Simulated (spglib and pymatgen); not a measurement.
This cell was written in a non-standard basis with a shifted origin.

```xyz
12
Lattice="0.0000 0.0000 7.0479 6.7705 0.0000 7.0479 6.7705 4.1791 7.0479" Properties=species:S:1:pos:R:3 pbc="T T T"
Co     4.3788     0.9327     7.2894
Co     5.6752     3.0222    10.8133
Co     9.0605     3.0222    13.4360
Co     7.7641     0.9327     9.9121
Ge    11.4879     3.0222    13.1646
Ge     1.9514     0.9327     7.5608
Ge     5.3366     0.9327     9.6406
Ge     8.1027     3.0222    11.0847
Tm     6.6363     0.9327    12.4885
Tm    10.1882     3.0222    16.0124
Tm     6.8030     3.0222     8.2369
Tm     3.2511     0.9327     4.7130
```

Reduce this cell to its standard setting and name the space group.

Orthorhombic, point group mmm, Pearson symbol oP12; the primitive cell holds 12 atoms. Sites, in one of the equivalent choices of origin:

Space group Pnma (No. 62); a = 6.7705 Å, b = 4.1791 Å, c = 7.0479 Å, α = 90.00°, β = 90.00°, γ = 90.00°

```csv
atom,site,symmetry,x,y,z
Tm,4c,.m.,0.0123,0.2500,0.8016
Co,4c,.m.,0.3457,0.2500,0.0639
Ge,4c,.m.,0.2043,0.2500,0.3976
```

Coordinates from mp-1101079 of the Materials Project (computed, not measured). Worked out with spglib and pymatgen to 0.01 Å.
